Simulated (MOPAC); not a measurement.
Job for MOPAC: PM7 on C2H8BN (SMILES BN(C)C), a point of a torsion scan.

```
PM7 1SCF PRECISE CHARGE=0 THREADS=1
C2H8BN

B     -0.79345850 1     1.24955328 1     0.51832893 1
N     -0.10959146 1     0.13978486 1     0.07230232 1
C      1.33424473 1     0.01245809 1     0.15787194 1
C     -0.73851128 1    -1.01416353 1    -0.52866380 1
H     -1.95880228 1     1.29104512 1     0.40320787 1
H     -0.19366046 1     2.12967879 1     1.00741396 1
H      1.82340523 1     0.55862096 1    -0.65438797 1
H      1.63300109 1    -1.03472810 1     0.10971563 1
H      1.69123370 1     0.43298880 1     1.09735770 1
H     -1.81073468 1    -0.85272418 1    -0.60003045 1
H     -0.34267543 1    -1.19213420 1    -1.53415403 1
H     -0.55767979 1    -1.91109111 1     0.07319728 1
```

Output:

```
*******************************************************************************
 **                                                                           **
 **                              MOPAC v23.2.5                                **
 **                                                                           **
 *******************************************************************************
 ** MOPAC's Digital Object Identifier: https://doi.org/10.5281/zenodo.6511958 **
 **                                                                           **
 ** Please cite the open-source release paper for use of this MOPAC version:  **
 ** J. E. Moussa and J. J. P. Stewart (2026)                                  **
 ** MOPAC: An open-source semiempirical molecular orbital program             **
 ** J. Open Source Softw., 11(119), 8025, https://doi.org/10.21105/joss.08025 **
 *******************************************************************************

                              PM7 CALCULATION RESULTS

 *******************************************************************************
 *  PM7        - The PM7 Hamiltonian to be used
 *
 *
 *
 *                 CHARGE ON SYSTEM = 0
 *
 *
 *
 *  PRECISE    - TIGHTER CRITERIA TO BE USED
 *  1SCF       - DO 1 SCF AND THEN STOP
 *  THREADS=1  - MULTI-THREADING NOT USED
 *  T=         - A TIME OF 172800.0 SECONDS REQUESTED
 *  DUMP=N     - RESTART FILE WRITTEN EVERY 7200.0 SECONDS REQUESTED
 *******************************************************************************
PM7 1SCF PRECISE CHARGE=0 THREADS=1
 C2H8BN

   ATOM   CHEMICAL          X               Y               Z
  NUMBER   SYMBOL      (ANGSTROMS)     (ANGSTROMS)     (ANGSTROMS)

     1       B         -0.79345850  *   1.24955328  *   0.51832893  *
     2       N         -0.10959146  *   0.13978486  *   0.07230232  *
     3       C          1.33424473  *   0.01245809  *   0.15787194  *
     4       C         -0.73851128  *  -1.01416353  *  -0.52866380  *
     5       H         -1.95880228  *   1.29104512  *   0.40320787  *
     6       H         -0.19366046  *   2.12967879  *   1.00741396  *
     7       H          1.82340523  *   0.55862096  *  -0.65438797  *
     8       H          1.63300109  *  -1.03472810  *   0.10971563  *
     9       H          1.69123370  *   0.43298880  *   1.09735770  *
    10       H         -1.81073468  *  -0.85272418  *  -0.60003045  *
    11       H         -0.34267543  *  -1.19213420  *  -1.53415403  *
    12       H         -0.55767979  *  -1.91109111  *   0.07319728  *



          CARTESIAN COORDINATES

    NO.       ATOM           X           Y           Z

     1         B         -0.7935      1.2496      0.5183
     2         N         -0.1096      0.1398      0.0723
     3         C          1.3342      0.0125      0.1579
     4         C         -0.7385     -1.0142     -0.5287
     5         H         -1.9588      1.2910      0.4032
     6         H         -0.1937      2.1297      1.0074
     7         H          1.8234      0.5586     -0.6544
     8         H          1.6330     -1.0347      0.1097
     9         H          1.6912      0.4330      1.0974
    10         H         -1.8107     -0.8527     -0.6000
    11         H         -0.3427     -1.1921     -1.5342
    12         H         -0.5577     -1.9111      0.0732

 General Reference for PM7:
 "Optimization of Parameters for Semiempirical Methods VI: More Modifications to the
 NDDO Approximations and Re-optimization of Parameters", J. J. P. Stewart, J. Mol. Mod., 1:32, 19 (2013)
 https://link.springer.com/article/10.1007/s00894-012-1667-x

           Empirical Formula: C2 H8 N B  =    12 atoms



      MOLECULAR POINT GROUP   :   C1


      RHF CALCULATION, NO. OF DOUBLY OCCUPIED LEVELS = 12


 -------------------------------------------------------------------------------
 PM7 1SCF PRECISE CHARGE=0 THREADS=1
 C2H8BN



     1SCF WAS SPECIFIED, SO BFGS WAS NOT USED
     SCF FIELD WAS ACHIEVED


                              PM7 CALCULATION
                                                       MOPAC v23.2.5 Linux




          FINAL HEAT OF FORMATION =        -22.73158 KCAL/MOL =     -95.10894 KJ/MOL


          COSMO AREA              =        110.86 SQUARE ANGSTROMS
          COSMO VOLUME            =         96.68 CUBIC ANGSTROMS

          IONIZATION POTENTIAL    =          9.729169 EV
          HOMO LUMO ENERGIES (EV) =         -9.729  0.426
          NO. OF FILLED LEVELS    =         12
          MOLECULAR WEIGHT        =         56.9019         POINT GROUP:  C1

          MOLECULAR DIMENSIONS (Angstroms)

            Atom       Atom       Distance
            H     8    H     5     4.28910
            H     6    H    11     3.75397
            H     7    H    12     2.69174


          SCF CALCULATIONS        =          1





   ATOM   CHEMICAL          X               Y               Z
  NUMBER   SYMBOL      (ANGSTROMS)     (ANGSTROMS)     (ANGSTROMS)

     1       B         -0.79345850  *   1.24955328  *   0.51832893  *
     2       N         -0.10959146  *   0.13978486  *   0.07230232  *
     3       C          1.33424473  *   0.01245809  *   0.15787194  *
     4       C         -0.73851128  *  -1.01416353  *  -0.52866380  *
     5       H         -1.95880228  *   1.29104512  *   0.40320787  *
     6       H         -0.19366046  *   2.12967879  *   1.00741396  *
     7       H          1.82340523  *   0.55862096  *  -0.65438797  *
     8       H          1.63300109  *  -1.03472810  *   0.10971563  *
     9       H          1.69123370  *   0.43298880  *   1.09735770  *
    10       H         -1.81073468  *  -0.85272418  *  -0.60003045  *
    11       H         -0.34267543  *  -1.19213420  *  -1.53415403  *
    12       H         -0.55767979  *  -1.91109111  *   0.07319728  *

                             CARTESIAN COORDINATES

   1    B       -0.793458500     1.249553280     0.518328930
   2    N       -0.109591460     0.139784860     0.072302320
   3    C        1.334244730     0.012458090     0.157871940
   4    C       -0.738511280    -1.014163530    -0.528663800
   5    H       -1.958802280     1.291045120     0.403207870
   6    H       -0.193660460     2.129678790     1.007413960
   7    H        1.823405230     0.558620960    -0.654387970
   8    H        1.633001090    -1.034728100     0.109715630
   9    H        1.691233700     0.432988800     1.097357700
  10    H       -1.810734680    -0.852724180    -0.600030450
  11    H       -0.342675430    -1.192134200    -1.534154030
  12    H       -0.557679790    -1.911091110     0.073197280


           Empirical Formula: C2 H8 N B  =    12 atoms



      MOLECULAR POINT GROUP   :   C1


                  EIGENVALUES
 -35.91123 -25.44590 -23.48843 -17.75157 -16.41409 -16.13042 -14.00098 -13.73119
 -13.18267 -12.66090 -11.11093  -9.72917   0.42603   2.17430   4.00375   4.33391
   4.95068   5.11112   5.28108   5.38707   5.40898   6.04023   6.26413   7.82331


              NET ATOMIC CHARGES AND DIPOLE CONTRIBUTIONS

  ATOM NO.   TYPE          CHARGE      No. of ELECS.   s-Pop       p-Pop
    1          B          -0.164878        3.1649     0.70463     2.46025
    2          N          -0.263695        5.2637     1.53091     3.73278
    3          C          -0.285398        4.2854     1.05728     3.22812
    4          C          -0.282165        4.2822     1.05757     3.22460
    5          H           0.046745        0.9533     0.95325
    6          H           0.047776        0.9522     0.95222
    7          H           0.149755        0.8502     0.85025
    8          H           0.143746        0.8563     0.85625
    9          H           0.157261        0.8427     0.84274
   10          H           0.161181        0.8388     0.83882
   11          H           0.144953        0.8550     0.85505
   12          H           0.144719        0.8553     0.85528
 DIPOLE           X         Y         Z       TOTAL
 POINT-CHG.     1.143    -1.835    -0.728     2.281
 HYBRID         0.365    -0.565    -0.238     0.713
 SUM            1.508    -2.400    -0.966     2.994


          ATOMIC ORBITAL ELECTRON POPULATIONS

     Atom    s        px        py        pz
    1  B   0.70463   1.07113   0.79730   0.59182
    2  N   1.53091   1.09231   1.21030   1.43017
    3  C   1.05728   0.88743   1.16339   1.17729
    4  C   1.05757   1.12360   0.98735   1.11364
    5  H   0.95325
    6  H   0.95222
    7  H   0.85025
    8  H   0.85625
    9  H   0.84274
   10  H   0.83882
   11  H   0.85505
   12  H   0.85528

 **********************
 *                    *
 * JOB ENDED NORMALLY *
 *                    *
 **********************




 == MOPAC DONE ==
```

The run finished.

Cost: around 0.03 core-seconds (rough).
